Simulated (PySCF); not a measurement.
Gas-phase reaction: 3 N2 + 2 c-Si3H6 = 2 SiH2(NH2)2 + 2 Si2N

Computed with PySCF and rigid-rotor harmonic-oscillator thermochemistry at 1 bar. † marks an energy on the PBE0/def2-TZVP geometry and frequencies; other levels use their own. Open shells (unrestricted): Si2N (multiplicity 2, electronic degeneracy 4); the rest are closed-shell singlets. Spin-orbit splitting is ignored; it lowers the true energy and changes the entropy of Si2N. B3LYP is the form with VWN-RPA correlation. No R ln 2 is added for the mirror-image form of SiH2(NH2)2. c-Si3H6, SiH2(NH2)2: computed as isolated molecules; such fragments, hydroxides, amides, oligomers or adducts are transient or little studied in the gas. The harmonic model lacks anharmonicity and excited electronic states, which grow with temperature; levels with a mode under 35 cm⁻¹ are left out. Internal rotation in SiH2(NH2)2 is treated as a harmonic vibration of one conformer, which makes the entropy rough.

```csv
level,"ΔE electronic, kJ","ΔH°(298 K), kJ","ΔS°(298 K), J/K","ΔG°(600 K), kJ"
B3LYP/def2-TZVP†,-160,-81,-91,-24
BLYP/def2-TZVP†,-155,-76,-91,-19
PBE/def2-SVP,-31,46,-99,108
PBE/def2-TZVP†,-96,-16,-91,41
PBE0/def2-QZVP†,-133,-54,-91,3
PBE0/def2-SVP†,-42,37,-91,94
r2SCAN/def2-TZVP†,-113,-34,-91,23
LDA/def2-TZVP†,-230,-150,-91,-93
ωB97M-V/def2-TZVP†,-137,-57,-91,0
ωB97X-V/def2-TZVP†,-24,55,-91,112
```
ΔH° is lowest at LDA/def2-TZVP† and highest at ωB97X-V/def2-TZVP†. No reference value is set beside these.
